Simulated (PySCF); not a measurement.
Gas-phase reaction: MoO₃ + 3 OH ⇌ MoO₂(OH)₂ + HO₂

Computed with PySCF (xtb for GFN2) and rigid-rotor harmonic-oscillator thermochemistry at 1 bar. † marks an energy on the PBE0/def2-TZVP geometry and frequencies; other levels use their own. MP2 and CCSD(T) freeze the core. Open shells (unrestricted): OH (multiplicity 2), HO₂ (multiplicity 2); the rest are closed-shell singlets. GFN2 has no spin-polarisation term. Spin-orbit splitting is ignored; it lowers the true energy and changes the entropy of OH. Mo: scalar-relativistic def2 core potential, no spin-orbit coupling. MP2 isn't extrapolated to the basis-set limit. CCSD(T) isn't extrapolated to the basis-set limit. Strong static correlation: MoO₃. Warning, large T1 diagnostic: MoO₂(OH)₂, MoO₃ (CCSD(T)/def2-TZVPP†). Warning, point group unlike the PBE0 one: MoO₂(OH)₂ (GFN2-xTB).

| level | ΔH°(298 K), kJ |
|---|---|
| CCSD(T)/def2-TZVPP† | ? |
| GFN2-xTB | ? |
| HF/def2-TZVP† | ? |
| MP2/def2-TZVPP† | -605 |
| r2SCAN/def2-TZVP† | -639 |
| LDA/def2-TZVP† | -854 |

### Question
Some entries are withheld; supply them.

### Answer

- CCSD(T)/def2-TZVPP†, ΔH°(298 K), kJ: -608
- GFN2-xTB, ΔH°(298 K), kJ: -1016
- HF/def2-TZVP†, ΔH°(298 K), kJ: -405
